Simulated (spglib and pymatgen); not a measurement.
## MoCl₄ structure problem

The cell below is in an arbitrary setting: basis, origin, orientation and order of atoms are not standard.

```
CELL_PARAMETERS angstrom
     -4.72839    -6.41380    11.28886
      4.65284    -7.20501    -8.95321
      4.22073    -2.09102     3.87618
ATOMIC_POSITIONS crystal
  Cl 0.53520 0.70972 0.19480
  Cl 0.37220 0.39609 0.34052
  Cl 0.86886 0.87655 0.86114
  Cl 0.53268 0.22674 0.16389
  Cl 0.87138 0.56544 0.41275
  Cl 0.70203 0.06626 0.01069
  Cl 0.70203 0.56544 0.99454
  Cl 0.22157 0.22926 0.02913
  Cl 0.03186 0.39609 0.23612
  Cl 0.22157 0.08246 0.50843
  Cl 0.38840 0.91563 0.34160
  Cl 0.37220 0.06626 0.89578
  Cl 0.87138 0.39609 0.82519
  Cl 0.18249 0.56292 0.54751
  Cl 0.53520 0.91563 0.71550
  Cl 0.18249 0.70972 0.06821
  Cl 0.38840 0.56292 0.86230
  Cl 0.01566 0.87655 0.23504
  Cl 0.53268 0.39609 0.75145
  Cl 0.86886 0.08246 0.38184
  Cl 0.01566 0.22926 0.71434
  Cl 0.70203 0.72592 0.56595
  Cl 0.70203 0.22674 0.58210
  Cl 0.03186 0.72592 0.68086
  Mo 0.52929 0.05061 0.96106
  Mo 0.04751 0.56883 0.44284
  Mo 0.87477 0.74157 0.61558
  Mo 0.35655 0.22335 0.13380
  Mo 0.87477 0.22335 0.61558
  Mo 0.52929 0.56883 0.96106
```

Problem. Find the space group, the conventional cell and the occupied Wyckoff positions.

Solution. Trigonal, point group -3m, Pearson symbol hP30; the primitive cell holds 30 atoms. Sites, in one of the equivalent choices of origin:

Space group P-31m (No. 162); a = b = 12.398 Å, c = 6.100 Å, α = β = 90.00°, γ = 120.00°

```tsv
atom	site	symmetry	x	y	z
Mo	6i	..2	0.1727	0.3455	0.0000
Cl	12l	1	0.3136	0.4805	0.2397
Cl	6k	..m	0.3298	0.3298	0.7776
Cl	6k	..m	0.1694	0.1694	0.2062
```

The structure is the DFT-relaxed one (GGA, GGA+U or r2SCAN) of Materials Project entry mp-569005. Analysis: spglib and pymatgen, 0.01 Å.
